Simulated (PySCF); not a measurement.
Gas-phase reaction: SnCl2 + 2 CCl3 = SnCl4 + 2 CCl2

Computed with PySCF and rigid-rotor harmonic-oscillator thermochemistry at 1 bar. † marks an energy on the PBE0/def2-TZVP geometry and frequencies. MP2 freezes the core. Open shells (unrestricted): CCl3 (multiplicity 2); the rest are closed-shell singlets. B3LYP is the form with VWN-RPA correlation. Sn: scalar-relativistic def2 core potential, no spin-orbit coupling. MP2 isn't extrapolated to the basis-set limit; its ΔH°(298 K) is 54.9 kJ in def2-SVP and 50.3 kJ in def2-TZVPP. The harmonic model lacks anharmonicity and excited electronic states, which grow with temperature; levels with a mode under 35 cm⁻¹ are left out. Soft modes under 120 cm⁻¹ make the harmonic entropy rough for SnCl2, SnCl4.

```tsv
level	ΔE electronic, kJ	ΔH°(298 K), kJ	ΔS°(298 K), J/K	ΔG°(1000 K), kJ
B3LYP/def2-TZVP†	73	68	-12	77
BLYP/def2-TZVP†	63	58	-12	67
M06-2X/def2-TZVP†	31	26	-12	35
MP2/def2-SVP†	60	55	-12	64
MP2/def2-TZVPP†	55	50	-12	59
PBE0/def2-SVP†	113	108	-12	117
ωB97M-V/def2-TZVP†	36	31	-12	40
```
ΔH° is lowest at M06-2X/def2-TZVP† and highest at PBE0/def2-SVP†. No reference value is set beside these.
